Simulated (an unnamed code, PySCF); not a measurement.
Caution: the highest occupied level lies above zero, so the state may not be bound. This singlet lies 0.23 eV below the relaxed triplet at the level frozen-core CCSD(T)/aug-cc-pVTZ // PBE0-D3(BJ)/def2-TZVPD (unnamed code); other levels give the other order.

Cartesian coordinates (Å):
SMILES: [F][Al-][AlH2]
```xyz
5

F      2.9668     0.0265    -0.2931
Al     1.5108    -0.0339     0.5835
Al    -0.9071     0.0243    -0.4308
H     -1.7871     1.2921     0.1523
H     -1.7834    -1.3091    -0.0118
```
Charge -1, spin multiplicity 1.

Problem. What is the computed HOMO and total energy (PySCF with PBE-D3(BJ)/def2-TZVPD // PBE0-D3(BJ)/def2-TZVPD)?

Solution. 
| Quantity | Value |
|---|---|
| HOMO | 0.59 eV |
| total energy | -585.6679 Ha |
